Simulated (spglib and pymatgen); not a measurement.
Simulated powder pattern, Co Kα, λ = 1.79026 Å (kinematic, ideal powder, no thermal factors, no anomalous dispersion; the 14 strongest lines at most, above 1 %, up to 2θ = 90°):

```
2θ (°)  I/Imax (%)
------  ----------
12.81           29
30.57           17
32.29          100
32.64           12
36.62           43
41.77           24
49.86          9.6
52.52           24
52.99          9.2
54.22          8.9
59.41          9.1
66.14           14
68.18           12
81.45          9.6
```

Which structure gives this pattern?
A. KSn2I5, I4/mcm (No. 140), a = b = 9.0105 Å, c = 16.0514 Å, α = β = γ = 90.00°
B. K2SnS3, P-1 (No. 2), a = 6.7720 Å, b = 7.4852 Å, c = 8.2602 Å, α = 75.60°, β = 73.06°, γ = 66.94°
C. Cs2SnI6, Fm-3m (No. 225), a = b = c = 11.7795 Å, α = β = γ = 90.00°
D. CsSnI3, Pm-3m (No. 221), a = b = c = 6.2862 Å, α = β = γ = 90.00°

A, KSn2I5, I4/mcm (No. 140), a = b = 9.0105 Å, c = 16.0514 Å, α = β = γ = 90.00°

Other candidates: CsSnI3, DFT-relaxed, Materials Project mp-614013; Cs2SnI6, DFT-relaxed, Materials Project mp-27636; K2SnS3, DFT-relaxed, Materials Project mp-1120733.

Structure: Materials Project mp-23534, relaxed with DFT. Analysis: spglib and pymatgen, 0.01 Å.
